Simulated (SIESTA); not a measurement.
Band structure of MgGa (P4/mmm, 2 atoms in the cell).

```yaml
crystal:
  lattice:
    - [3.03055, 0.00000, 0.00000]
    - [0.00000, 3.03055, 0.00000]
    - [0.00000, 0.00000, 3.98797]
  atoms:
    - { symbol: Mg, position: [0.50000, 0.50000, 0.50000] }
    - { symbol: Ga, position: [0.00000, 0.00000, 0.00000] }
```

Method: SIESTA with GGA PBEsol, numerical atomic orbitals TZP, PseudoDojo PBEsol standard norm-conserving potentials (rewritten from UPF to PSML).

Settings: XC.functional = GGA; XC.authors = PBEsol; potentials = PseudoDojo PBEsol standard; PAO.BasisSize = TZP; PAO.EnergyShift = 0.005 Ry; MeshCutoff = 300 Ry; kgrid.MonkhorstPack = 7 7 6; OccupationFunction = FD; ElectronicTemperature = 50 meV; MaxSCFIterations = 150; SCF.Mixer.Method = Broyden; SCF.Mixer.Weight = 0.1; SCF.Mixer.History = 6; SCF.DM.Tolerance = 1.0E-05.

The starting cell comes from a database of computed structures (which also holds hypothetical and non-ambient phases and stackings), without a prior relaxation at this level. Values carry the incompleteness of an atom-centred basis.

Levels in eV from the Fermi level, bands 8 to 13:
| point | 8 | 9 | 10 | 11 | 12 | 13 |
|---|---|---|---|---|---|---|
| Γ | -14.65 | -14.62 | -10.02 | -0.88 | 1.10 | 5.67 |
| X | -14.67 | -14.65 | -6.53 | -4.91 | 2.09 | 4.55 |
| M | -14.67 | -14.54 | -2.90 | -1.92 | -1.92 | 1.35 |
| Z | -14.69 | -14.62 | -8.45 | -6.31 | 6.64 | 6.64 |
| R | -14.64 | -14.61 | -5.21 | -3.39 | -2.94 | -0.85 |
| A | -14.63 | -14.54 | -1.64 | -0.48 | -0.48 | 0.61 |

Bands cross the Fermi level along this path, so the cell is metallic at this level.

Higher empty bands are left out: an atom-centred basis made for the valence describes them poorly.
